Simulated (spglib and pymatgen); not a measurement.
Total pair distribution g(r) of the ideal crystal, all pairs weighted alike, broadened by a Gaussian of σ = 0.08 Å:

(r (Å), g(r)): (2.4, 0.00); (2.5, 0.01); (2.6, 0.43); (2.7, 2.61); (2.8, 3.55); (2.9, 2.75); (3.0, 3.17); (3.1, 1.75); (3.2, 1.43); (3.3, 0.55); (3.4, 0.09); (3.5, 0.37); (3.6, 0.72); (3.7, 0.44); (3.8, 1.34); (3.9, 3.08); (4.0, 2.22); (4.1, 0.47); (4.2, 0.02); (4.3, 0.00); (4.4, 0.01); (4.5, 0.15); (4.6, 0.86); (4.7, 1.61); (4.8, 0.99); (4.9, 0.16); (5.0, 0.02); (5.1, 0.24); (5.2, 1.09); (5.3, 1.64); (5.4, 1.52); (5.5, 1.64); (5.6, 2.22); (5.7, 2.62); (5.8, 0.96); (5.9, 0.78); (6.0, 1.58)

Q: Pick the candidate that matches the pair distribution.
A. Dy2S3, Pnma (No. 62), a = 7.3021 Å, b = 3.8738 Å, c = 15.1590 Å, α = β = γ = 90.00°
B. Dy3S4, I-43d (No. 220), a = b = c = 8.3060 Å, α = β = γ = 90.00°
C. PbS, R3m, hexagonal axes (No. 160), a = b = 4.2253 Å, c = 10.3558 Å, α = β = 90.00°, γ = 120.00°
D. DyS2, P4/nmm, origin choice 1 (No. 129), a = b = 3.8509 Å, c = 7.9349 Å, α = β = γ = 90.00°

A: B, Dy3S4, I-43d (No. 220), a = b = c = 8.3060 Å, α = β = γ = 90.00°

Other candidates: DyS2, DFT-relaxed, Materials Project mp-1018675; PbS, DFT-relaxed, Materials Project mp-1057015; Dy2S3, DFT-relaxed, Materials Project mp-8850.

Structure: Materials Project mp-556095, relaxed with DFT. By spglib and pymatgen, symprec 0.01 Å.
